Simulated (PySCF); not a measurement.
Gas-phase reaction: 3 AlH + 5 NH₃ = 3 AlH₃.NH₃ + N₂

Method: PySCF energies (xtb for GFN2) plus ideal-gas RRHO corrections (1 bar). † marks an energy on the PBE0/def2-TZVP geometry and frequencies; other levels use their own. 6-31G* has spherical d functions here. All species are closed-shell singlets. Adducts (AlH₃.NH₃) have no counterpoise correction, and HF, PBE, BLYP, B3LYP and PBE0 lack dispersion. AlH₃.NH₃: computed as isolated molecules; such fragments, hydroxides, amides, oligomers or adducts are transient or little studied in the gas.

| level | ΔH°(298 K), kJ |
|---|---|
| GFN2-xTB | -960 |
| HF/6-31G* | [?] |
| PBE0/def2-QZVP† | -586 |
| PBE0/def2-TZVP | [?] |
| ωB97X-V/def2-TZVP† | -679 |

Task: What belongs in the gaps?

Result: 
- HF/6-31G*, ΔH°(298 K), kJ: -687
- PBE0/def2-TZVP, ΔH°(298 K), kJ: -611
